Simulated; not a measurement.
**Amorphous SiCO: valence band and core levels**

Wanted: XPS lines and valence band of amorphous SiCO, from a random start taken through short hot and cool dynamics.

Method: DFT, PBEsol, plane-wave PAW, default files, scalar-relativistic.

This is a report of a sequence of runs, with most program output left out.

### Step 1. The structure

The cell holds 30 atoms: 10 Si, 10 O and 10 C. Its edges and angles: a = 7.509 Å, b = 7.509 Å, c = 7.509 Å, α = 90.0°, β = 90.0°, γ = 90.0°. How the cell was made: glass; density 2.2 g/cm³; hottest run set to 3500 K; random start, relaxed, three short dynamics runs, relaxed.

### Step 2. Relaxation

Random starting positions are first pushed apart, with loose settings.

The input, input.yaml:

```yaml
crystal:
  lattice:
    - [7.5090830355, 0.0, 0.0]
    - [0.0, 7.5090830355, 0.0]
    - [0.0, 0.0, 7.5090830355]
  atoms:
    - { symbol: Si, position: [0.9430561056, 0.5113275528, 0.9762437057] }
    - { symbol: Si, position: [0.0808360239, 0.607355832, 0.3764865844] }
    - { symbol: Si, position: [0.801901207, 0.1745278161, 0.8716352742] }
    - { symbol: Si, position: [0.5439414008, 0.9022150797, 0.4771535238] }
    - { symbol: Si, position: [0.4304962777, 0.7889467175, 0.9841529999] }
    - { symbol: Si, position: [0.1776925858, 0.6088516168, 0.7048647456] }
    - { symbol: Si, position: [0.4978675988, 0.493619834, 0.5002261893] }
    - { symbol: Si, position: [0.1707298194, 0.2213516599, 0.9625074113] }
[... 18 atom lines left out ...]
    - { symbol: C, position: [0.831473167, 0.9875421296, 0.7056971046] }
    - { symbol: C, position: [0.3846447333, 0.9298464941, 0.7735030328] }
    - { symbol: C, position: [0.6469471506, 0.7842760222, 0.6283150439] }
    - { symbol: C, position: [0.3709537279, 0.2817369566, 0.4790713945] }
kpoints:
  mp_grid: { grid: [1, 1, 1] }
scf:
  occupations: { method: fermi_dirac, width: 0.1 }
  n_extra_bands: 21
hamiltonian:
  xc: pbesol
  pseudopotentials: { kind: paw }
output:
  forces: true
basis:
  ecutwfc: 320
relax:
  f_tol: 0.2
  max_steps: 25
```

Run with:

```
$ dft run input.yaml --threads 3 --pin off --max-ram 8192MiB --backend cpu --events-out ev --progress --plain --runs-dir out
```

The job ended after 30 s (3 threads of Intel Xeon at 2.80GHz (Skylake/Cascade Lake), shared host; peak memory 0.42 GiB).

The run stopped before the relaxation met all its tests.

The program's message: “Error: geometry relaxation did not converge after 25 steps: max|allowed force component| = 2.62e-1 eV/Å (threshold 2.0e-1). Raise `relax.max_steps` over both its present limit and 25, loosen `relax.f_ …”

### Step 3. Dynamics at 3500 K

A short run with the thermostat set to 3500 K, starting from rest and too brief to equilibrate, lets the random network rearrange; the cutoff and mesh are cut down, since only a plausible structure is wanted. It starts from the last accepted geometry of the run before, which hadn't met its force target.

The input, input.yaml:

```yaml
crystal:
  lattice:
    - [7.5090830355, 0.0, 0.0]
    - [0.0, 7.5090830355, 0.0]
    - [0.0, 0.0, 7.5090830355]
  atoms:
    - { symbol: Si, position: [0.88873102, 0.52716037, 1.12177705] }
    - { symbol: Si, position: [0.14667011, 0.48471098, 0.4460494] }
    - { symbol: Si, position: [0.77796703, 0.10536946, 0.79926683] }
    - { symbol: Si, position: [0.49423225, 0.99615399, 0.46598632] }
    - { symbol: Si, position: [0.26319658, 0.85609467, 0.8943309] }
    - { symbol: Si, position: [0.34483651, 0.6914004, 0.56995574] }
    - { symbol: Si, position: [0.55349315, 0.39435627, 0.56174129] }
    - { symbol: Si, position: [0.08262287, 0.198172, 1.11952218] }
[... 18 atom lines left out ...]
    - { symbol: C, position: [0.80425026, 0.89716733, 0.67685188] }
    - { symbol: C, position: [0.45347721, 0.96236304, 0.76403656] }
    - { symbol: C, position: [0.61676013, 0.90662774, 0.65989043] }
    - { symbol: C, position: [0.37586906, 0.31976261, 0.39685511] }
kpoints:
  mp_grid: { grid: [1, 1, 1] }
scf:
  occupations: { method: fermi_dirac, width: 0.1 }
  n_extra_bands: 21
hamiltonian:
  xc: pbesol
  pseudopotentials: { kind: paw }
output:
  forces: true
basis:
  ecutwfc: 320
md:
  timestep: 1.5
  n_steps: 150
  ensemble: nvt_langevin
  temperature: 3500
  seed: 0
```

It took 2.6 min on 3 threads; peak memory 0.45 GiB.

The trajectory, sampled:

```csv
time (fs),T (K),potential (meV/atom)
0.0,0,0.0
15.0,720,46.6
30.0,1111,97.8
45.0,1376,103.8
60.0,1452,195.6
75.0,1545,255.3
90.0,2244,219.1
105.0,2059,274.9
120.0,2169,305.5
135.0,2659,247.2
150.0,2383,273.9
165.0,2787,217.4
180.0,2143,305.2
195.0,2681,327.4
210.0,3218,265.9
225.0,2394,336.3
```

Mean square displacement at the end: Si 0.64 Å², O 0.98 Å², C 0.56 Å².

Positions (Å) and forces (eV/Å) at 225.0 fs:

```xyz
30
Lattice="7.509 0.000 0.000 0.000 7.509 0.000 0.000 0.000 7.509" Properties=species:S:1:pos:R:3:forces:R:3 pbc="T T T"
Si    7.373    5.506    8.337    0.293    1.606   -1.297
Si    1.677    3.889    2.480    1.211    0.477    0.659
Si    6.351    1.741    5.861    1.426    2.573   -1.966
Si    4.367    8.243    2.783   -0.091   -0.489    1.153
Si    2.328    6.797    6.432    0.353    0.395    0.121
Si    3.537    5.450    3.756   -3.253    1.514   -1.892
Si    4.907    3.567    2.727   -0.136    1.019    0.662
Si    1.462    2.332    7.527   -3.934   -2.212   -2.158
Si    0.239    7.725    2.913    0.595   -2.647    3.605
Si    6.511    0.919    1.048   -0.139    1.181    1.312
O     3.091    6.966    2.767    2.188   -1.330    0.865
O     2.817    3.584    6.052    0.884   -0.763   -3.339
O     0.025    2.281    8.629    0.323    2.115   -3.814
O     5.742    0.889   -0.355   -0.033    0.130    0.880
O     7.989    4.983    2.220    0.487   -1.122    1.183
O     3.184    1.035    4.417   -1.461    1.643   -0.303
O     4.977    5.124    2.984    0.203    1.576    1.491
O     5.547   -0.225    1.898    0.582    1.414   -0.377
O     1.074    2.659    3.344   -2.865   -1.751    1.442
O     3.107    5.369    7.017    0.555    3.709   -0.297
C     6.032    2.390    2.814    4.097   -3.686    2.318
C     2.565    2.592    1.240    2.261    3.025    2.996
C     3.223    4.744    5.828   -0.670   -3.070    1.515
C     1.582    7.784    7.658   -2.297    1.596    2.062
C     0.587    7.551    1.194    0.976   -3.604   -3.361
C     7.276    1.921    3.313    0.831    3.428   -0.008
C     5.808    7.911    4.562    1.810   -0.938   -0.607
C     3.472    7.921    5.478    2.314   -0.085    0.223
C     4.956    7.857    5.529   -3.934   -1.792   -1.246
C     3.738    2.820    1.823   -2.579   -3.911   -1.822
```

From the last frames. Table of pair distribution g(r) by r; read off at these points:

```csv
r (Å),Si–Si,Si–O,Si–C,O–O,O–C
0.03,0,0,0,0,0
0.23,0,0,0,0,0
0.43,0,0,0,0,0
0.62,0,0,0,0,0
0.89,0,0,0,0,0
1.08,0,0,0,0,0
1.28,0,0,0,0,1.95
1.48,0,2.35,0,0,2.05
1.68,0,4.79,2.28,0,0
1.87,0,0.366,1.65,0,0.183
2.14,0,0,1.27,0.562,1.27
2.33,0.942,0.589,1.65,0,0.825
2.53,2.00,0,1.50,2.60,0.902
2.73,0.690,0.862,1.90,1.21,1.55
2.92,1.80,0.450,2.47,1.20,1.50
3.06,4.12,1.17,1.03,1.92,0.275
3.12,0.526,0.592,0.921,0.263,0.592
3.19,2.40,0.947,0.505,0,0.821
3.38,1.46,1.40,0.560,1.12,1.79
3.58,0.400,2.10,1.10,0.500,1.10
3.65,1.83,0.916,0.675,1.25,1.16
3.78,0.988,1.48,0.629,0.719,0.808
3.98,0.811,0.771,0.243,1.14,1.34
4.17,1.10,0.884,0.700,0.442,0.405
4.37,0.873,1.07,0.772,1.14,0.873
4.63,1.91,1.79,0.777,1.37,1.79
4.83,0.770,0.934,1.15,0.495,0.715
5.03,1.42,0.913,0.761,1.01,1.29
5.22,1.03,0.987,0.752,1.50,0.916
```

Beyond half the shortest lattice vector, 3.8 Å, g(r) counts periodic images.

Numbers from this step:

```yaml
free_energy: -14262.4323 eV
energy_at_zero_smearing: -14262.3635 eV
smearing_term_ts: 0.1378 eV
fermi_energy: 5.117 eV
gap_by_band_count: 0.4378 eV
symmetry_operations: 1
```

### Step 4. Dynamics at 1925 K

A short run with the thermostat set to 1925 K, starting from rest and too brief to equilibrate, lets it settle further; the cutoff and mesh are cut down, since only a plausible structure is wanted.

The input, input.yaml:

```yaml
crystal:
  lattice:
    - [7.5090830355, 0.0, 0.0]
    - [0.0, 7.5090830355, 0.0]
    - [0.0, 0.0, 7.5090830355]
  atoms:
    - { symbol: Si, position: [0.9818300307, 0.733212903, 1.1102302136] }
    - { symbol: Si, position: [0.2232645169, 0.5178495418, 0.330305022] }
    - { symbol: Si, position: [0.8457630969, 0.2318487882, 0.7805450274] }
    - { symbol: Si, position: [0.5815304048, 1.097770352, 0.3705616006] }
    - { symbol: Si, position: [0.3100693479, 0.9051828406, 0.8566154446] }
    - { symbol: Si, position: [0.4710307925, 0.725769383, 0.5001631946] }
    - { symbol: Si, position: [0.6534443203, 0.4750230649, 0.3631633792] }
    - { symbol: Si, position: [0.1947537819, 0.31057812, 1.0023975369] }
[... 18 atom lines left out ...]
    - { symbol: C, position: [0.7734051755, 1.0535291615, 0.6075112788] }
    - { symbol: C, position: [0.4623497526, 1.0548577908, 0.7295231557] }
    - { symbol: C, position: [0.6599709195, 1.0463184835, 0.7363626145] }
    - { symbol: C, position: [0.4977522734, 0.3755266479, 0.2427447988] }
kpoints:
  mp_grid: { grid: [1, 1, 1] }
scf:
  occupations: { method: fermi_dirac, width: 0.1 }
  n_extra_bands: 21
hamiltonian:
  xc: pbesol
  pseudopotentials: { kind: paw }
output:
  forces: true
basis:
  ecutwfc: 320
md:
  timestep: 1.5
  n_steps: 120
  ensemble: nvt_langevin
  temperature: 1925
  seed: 0
```

Wall time 2.1 min (3 threads); peak memory 0.45 GiB.

Rows from the run:

```csv
time (fs),T (K),potential (meV/atom)
0.0,0,0.0
12.0,1749,-180.1
24.0,1871,-176.1
36.0,1574,-141.5
48.0,1806,-173.4
60.0,1905,-156.5
72.0,1699,-122.3
84.0,2227,-156.0
96.0,2328,-164.5
108.0,2137,-177.7
120.0,1876,-183.2
132.0,1849,-175.8
144.0,1853,-226.0
156.0,1849,-242.1
168.0,2161,-277.2
180.0,2000,-292.1
```

Mean square displacement at the end: Si 0.61 Å², O 0.63 Å², C 0.69 Å².

Positions (Å) and forces (eV/Å) at 180.0 fs:

```xyz
30
Lattice="7.509 0.000 0.000 0.000 7.509 0.000 0.000 0.000 7.509" Properties=species:S:1:pos:R:3:forces:R:3 pbc="T T T"
Si    7.775    6.467    8.052   -0.120   -3.002   -0.909
Si    2.054    4.511    2.103   -0.255   -2.322    2.023
Si    7.641    1.589    5.925   -2.892   -1.725   -0.189
Si    4.361    8.387    2.207   -3.119   -1.902    0.386
Si    2.572    7.582    5.574   -2.177   -1.515    0.899
Si    3.474    5.901    3.181    0.576   -0.091    0.206
Si    5.275    3.469    2.413    1.144   -2.442   -0.759
Si    1.816    2.805    7.031    1.910   -0.294    2.558
Si    0.481    7.653    4.202    1.033    0.782   -1.273
Si    6.568    1.116    0.788    1.571    0.042    3.739
O     3.269    7.159    2.097   -0.399   -0.898   -0.576
O     2.798    3.376    5.890    1.774    2.624   -2.753
O     0.289    3.075    6.524    0.613    3.724    0.085
O     6.177    1.405   -0.699   -0.922    0.150   -1.710
O     8.227    5.172    1.513   -0.532    0.121   -0.414
O     4.352    1.130    3.788   -0.435   -0.772    2.740
O     4.805    4.925    2.529   -0.669    3.743    1.721
O     5.641    0.107    1.752    2.740   -1.203   -2.181
O     1.445    2.999    3.311   -2.825   -0.653   -2.298
O     2.683    5.625    6.120   -0.204    0.065   -0.661
C     6.750    2.470    2.101   -0.396    1.318   -0.032
C     2.984    3.248    1.083   -2.671    0.119   -0.892
C     3.120    4.722    5.313   -1.032   -0.866    1.813
C     1.424    8.474    7.102    2.546   -0.666   -0.823
C     0.912    8.038    0.895   -0.571    2.135    0.744
C     7.910    2.168    2.775    3.399    0.637    0.739
C     6.555    6.947    5.099    1.442   -0.450   -0.451
C     4.068    7.244    4.530    1.313    1.393   -0.329
C     5.321    6.883    5.028   -0.699    0.040   -0.298
C     3.944    2.468    1.629   -0.142    1.909   -1.102
```

The pair distribution g(r) has structure finer than the step of the table below, so its rows give means over 0.2 Å, whole bins alone (the curve runs from 0.0329 to 5.22 Å). Peaks (Å: height): Si–Si 2.27: 2.99, 2.53: 2.00, 3.06: 2.47, 4.57: 2.15; Si–O 1.61: 10.4, 2.00: 2.07, 3.45: 2.69, 5.03: 2.00; Si–C 1.87: 6.95, 2.46: 1.90, 2.86: 2.59, 4.76: 1.72; O–O 2.27: 1.75, 2.60: 2.47, 2.92: 2.70, 3.52: 2.70; O–C 1.28: 3.90, 2.53: 1.50, 2.79: 2.55, 3.25: 2.18.

From the last frames. Pair distribution g(r) against r; means over each step:

```csv
r (Å),Si–Si,Si–O,Si–C,O–O,O–C
1.0,0,0,0,0,0
1.2,0,0,0,0,1.19
1.4,0,0.175,0,0,1.94
1.6,0,6.73,0.426,0,0.472
1.8,0,1.83,3.54,0,0
2.0,0,0.789,2.31,0,0.0825
2.2,0.858,0.0397,0.368,0.877,0.199
2.4,1.66,0,0.629,1.10,0.582
2.6,1.28,0.197,1.26,1.45,1.04
2.8,0.939,0.902,1.70,1.11,2.10
3.0,1.67,0.755,1.25,0.878,1.64
3.2,0.883,0.973,0.707,0.428,2.02
3.4,1.01,1.60,0.977,0.842,1.18
3.6,0.402,1.12,0.666,1.32,0.634
3.8,0.333,1.36,0.772,0.851,0.824
4.0,1.01,1.01,1.28,0.894,0.994
4.2,1.10,0.829,0.928,1.05,0.923
4.4,0.802,0.808,0.982,0.528,1.12
4.6,1.26,0.798,0.648,0.661,0.910
4.8,0.492,0.996,1.19,1.23,0.862
5.0,1.24,1.64,0.775,0.934,0.927
```

Beyond half the shortest lattice vector, 3.8 Å, g(r) counts periodic images.

Numbers from this step:

```
free energy             : -14271.1952 eV
energy at zero smearing : -14271.1484 eV
smearing term TS        : 0.09370 eV
Fermi energy            : 4.996 eV
gap by band count       : 0.5445 eV
```

### Step 5. Dynamics at 300 K

A short run with the thermostat set to 300 K, starting from rest and too brief to equilibrate, lets it settle further; the cutoff and mesh are cut down, since only a plausible structure is wanted.

The input, input.yaml:

```yaml
crystal:
  lattice:
    - [7.5090830355, 0.0, 0.0]
    - [0.0, 7.5090830355, 0.0]
    - [0.0, 0.0, 7.5090830355]
  atoms:
    - { symbol: Si, position: [1.0353666639, 0.8612667958, 1.0723406724] }
    - { symbol: Si, position: [0.2735924917, 0.6007407464, 0.2800276545] }
    - { symbol: Si, position: [1.017590414, 0.2116219967, 0.789090251] }
    - { symbol: Si, position: [0.580733766, 1.1168641781, 0.293950024] }
    - { symbol: Si, position: [0.3425110678, 1.0096653633, 0.7423555281] }
    - { symbol: Si, position: [0.4626524175, 0.7858158042, 0.4235832005] }
    - { symbol: Si, position: [0.7024874682, 0.4620040911, 0.3213468497] }
    - { symbol: Si, position: [0.2418382856, 0.3735249375, 0.9363947202] }
[... 18 atom lines left out ...]
    - { symbol: C, position: [0.8729438297, 0.925169213, 0.6790279082] }
    - { symbol: C, position: [0.5417104283, 0.964632376, 0.6033222934] }
    - { symbol: C, position: [0.7086106388, 0.9166313292, 0.6695619311] }
    - { symbol: C, position: [0.5252454573, 0.3287173512, 0.2169779702] }
kpoints:
  mp_grid: { grid: [1, 1, 1] }
scf:
  occupations: { method: fermi_dirac, width: 0.1 }
  n_extra_bands: 21
hamiltonian:
  xc: pbesol
  pseudopotentials: { kind: paw }
output:
  forces: true
basis:
  ecutwfc: 320
md:
  timestep: 1.5
  n_steps: 80
  ensemble: nvt_langevin
  temperature: 300
  seed: 0
```

Elapsed: 83 s, on 3 threads; peak memory 0.43 GiB.

Rows from the run:

```csv
time (fs),T (K),potential (meV/atom)
0.0,0,0.0
7.5,556,-72.4
16.5,716,-92.8
24.0,892,-127.1
31.5,829,-121.1
40.5,796,-126.8
48.0,814,-137.9
55.5,694,-132.1
64.5,910,-162.0
72.0,688,-156.6
79.5,726,-169.8
88.5,668,-178.2
96.0,596,-171.4
103.5,570,-176.9
112.5,494,-175.8
120.0,444,-170.0
```

Mean square displacement at the end: Si 0.19 Å², O 0.34 Å², C 0.17 Å².

Positions (Å) and forces (eV/Å) at 120.0 fs:

```xyz
30
Lattice="7.509 0.000 0.000 0.000 7.509 0.000 0.000 0.000 7.509" Properties=species:S:1:pos:R:3:forces:R:3 pbc="T T T"
Si    8.140    6.053    7.773    0.309    0.244    1.000
Si    2.058    4.375    2.238   -0.795    0.585    0.502
Si    7.711    1.998    5.928   -1.445    1.359    0.265
Si    4.043    8.153    1.883    0.022   -1.485   -0.953
Si    2.388    7.515    5.453   -0.170   -0.899   -0.070
Si    3.628    5.581    3.397   -1.627    1.152    0.966
Si    5.129    3.160    2.516    2.411    1.425    1.257
Si    2.252    2.876    6.939   -1.411   -0.442   -2.018
Si    0.629    8.238    3.973    0.343    0.487   -0.231
Si    6.735    1.117    0.911   -1.398    0.461   -1.808
O     3.298    6.666    2.055    0.650    0.059   -0.245
O     3.260    3.624    5.691    0.044    0.000    0.297
O     0.901    3.585    6.316   -1.114   -1.393   -0.122
O     6.370    1.829   -0.620    0.812    0.145   -0.098
O     8.318    5.411    1.846    0.148   -0.483   -1.306
O     3.863    1.177    3.481   -0.053   -1.032    0.241
O     4.978    4.653    3.335    1.331   -1.784   -1.537
O     5.374    0.145    1.024    0.553    0.187    0.935
O     1.263    3.254    3.285    2.160    1.450   -0.183
O     2.716    5.834    6.150   -0.128   -1.134   -0.575
C     6.797    2.425    2.171   -0.057   -0.086    0.926
C     2.880    3.235    0.986   -1.023    1.827    1.329
C     3.138    4.848    5.316    0.626    2.670   -0.547
C     1.490    8.552    6.814    1.519   -0.869    0.861
C     0.839    7.885    0.515    1.229   -0.319   -0.382
C     8.148    2.249    2.774   -3.793   -1.698   -0.137
C     6.551    7.432    4.190   -1.584   -0.166    0.655
C     3.945    7.494    4.376    0.307    0.644    0.510
C     5.341    7.444    4.564    1.817   -0.687   -0.394
C     3.891    2.427    1.381    0.316   -0.220    0.861
```

The pair distribution g(r) has structure finer than the step of the table below, so its rows give means over 0.2 Å, whole bins alone (the curve runs from 0.0329 to 5.22 Å). Peaks (Å: height): Si–Si 2.40: 4.01, 2.99: 3.73, 4.30: 2.35, 4.44: 1.69; Si–O 1.68: 11.2, 2.66: 1.72, 3.12: 1.84, 3.71: 2.33; Si–C 1.87: 8.59, 2.79: 3.04, 3.06: 2.13, 4.50: 1.99; O–O 2.53: 2.20, 2.79: 2.47, 3.78: 2.60, 4.76: 2.15; O–C 1.28: 4.29, 2.73: 3.62, 3.06: 2.54, 3.32: 3.14.

From the last frames. The pair distribution g(r) by r; means over each step:

```csv
r (Å),Si–Si,Si–O,Si–C,O–O,O–C
1.0,0,0,0,0,0
1.2,0,0,0,0,1.07
1.4,0,0.0291,0,0,2.33
1.6,0,5.13,0.0778,0,0.258
1.8,0,4.08,4.78,0,0
2.0,0,0.140,2.25,0,0
2.2,0.614,0,0.412,0.156,0.348
2.4,1.73,0.0181,0.0304,1.60,0.619
2.6,0.0782,0.909,1.09,1.42,0.836
2.8,0.969,0.544,1.86,1.32,1.74
3.0,2.71,0.572,1.40,1.33,1.36
3.2,1.06,0.998,0.747,0.726,1.57
3.4,0.677,0.588,0.976,0.507,1.85
3.6,0.213,1.41,0.761,0.682,0.948
3.8,0.676,1.36,0.898,1.37,0.718
4.0,0.908,1.26,0.823,1.03,0.968
4.2,1.04,1.14,0.750,0.761,1.24
4.4,1.44,1.02,1.29,0.167,0.964
4.6,1.07,0.980,1.23,0.784,1.22
4.8,0.715,1.20,0.871,1.61,0.882
5.0,0.943,0.948,0.837,1.03,0.737
```

Beyond half the shortest lattice vector, 3.8 Å, g(r) counts periodic images.

Numbers from this step:

```yaml
free_energy: -14276.2947 eV
energy_at_zero_smearing: -14276.2331 eV
smearing_term_ts: 0.1232 eV
fermi_energy: 4.988 eV
gap_by_band_count: 0.4594 eV
```

### Step 6. Relaxing the atoms

The quenched cell is relaxed to a local minimum.

The input, input.yaml:

```yaml
crystal:
  lattice:
    - [7.5090830355, 0.0, 0.0]
    - [0.0, 7.5090830355, 0.0]
    - [0.0, 0.0, 7.5090830355]
  atoms:
    - { symbol: Si, position: [1.0839723315, 0.8060843977, 1.0351400452] }
    - { symbol: Si, position: [0.274130402, 0.5826020609, 0.2980152527] }
    - { symbol: Si, position: [1.0269032271, 0.2660738257, 0.7894541378] }
    - { symbol: Si, position: [0.5384674118, 1.0857591794, 0.250752964] }
    - { symbol: Si, position: [0.318053445, 1.0007220036, 0.7261242883] }
    - { symbol: Si, position: [0.4831021626, 0.7432503574, 0.4523199448] }
    - { symbol: Si, position: [0.6830026327, 0.4208459726, 0.3351054301] }
    - { symbol: Si, position: [0.2998526054, 0.3830023894, 0.9240324186] }
[... 18 atom lines left out ...]
    - { symbol: C, position: [0.8723914179, 0.9896723573, 0.5580404872] }
    - { symbol: C, position: [0.5253737663, 0.9980341396, 0.5827813635] }
    - { symbol: C, position: [0.7113102173, 0.9912724634, 0.6077683714] }
    - { symbol: C, position: [0.5182184681, 0.3231961882, 0.183911845] }
kpoints:
  mp_grid: { grid: [2, 2, 2] }
scf:
  occupations: { method: fermi_dirac, width: 0.03 }
  n_extra_bands: 23
hamiltonian:
  xc: pbesol
  pseudopotentials: { kind: paw }
output:
  forces: true
relax:
  f_tol: 0.05
  max_steps: 60
```

Run time: 2.7 min. Hardware: 3 threads; peak memory 1.1 GiB.

The steps of the relaxation (22 of 33):

```csv
step,energy less that of the first step (eV),largest force component (eV/Å)
1,0.0000,3.9487
3,-2.1182,1.1735
4,-2.0886,1.7297
6,-2.3488,0.1200
7,-2.3631,0.1323
9,-2.3704,0.0722
10,-2.3723,0.0586
12,-2.3749,0.0657
13,-2.3776,0.0716
15,-2.4023,0.2996
16,-2.4423,0.3868
18,-2.5046,0.3425
19,-2.5657,0.4406
21,-2.9768,1.4624
22,-3.0478,4.7591
24,-3.9978,0.7489
25,-4.1576,0.4612
27,-4.2588,0.4504
28,-4.2839,0.6653
30,-4.3142,0.1847
31,-4.3169,0.0769
33,-4.3184,0.0329
```

Relaxation steps 4, 32 were tried and not accepted.

The atoms that moved most (Å):

```csv
atom,dx,dy,dz,length
O20,1.877,-0.886,0.232,2.088
O11,-0.094,0.220,-1.298,1.320
Si1,1.002,0.513,0.080,1.128
O16,-0.627,-0.743,-0.353,1.034
C23,0.745,-0.417,0.236,0.886
Si6,-0.034,-0.315,0.446,0.547
C28,-0.363,-0.340,-0.101,0.508
O15,0.258,0.030,-0.428,0.501
```

This step gave:

```
free energy             : -14283.4639 eV
energy at zero smearing : -14283.4532 eV
smearing term TS        : 0.02146 eV
Fermi energy            : 5.059 eV
```

The relaxation ends 144 meV an atom lower, with a largest force component of 0.033 eV/Å.

(Part 1 of 3 ends here.)

[Logs are printed without paths, hosts, clocks, repeated set-up lines and the standing remarks that a program may print on its own settings, such as how far it seeks lower states.]

[Hosts, paths, dates, database ids (printed as entryN), source tags and the programs' standing remarks are cut or masked in the printed files.]

[Maps of the electrostatic potential energy from the program leave out the sawtooth potential of an applied field or a dipole correction, so their vacuum need not be flat; work functions include it.]
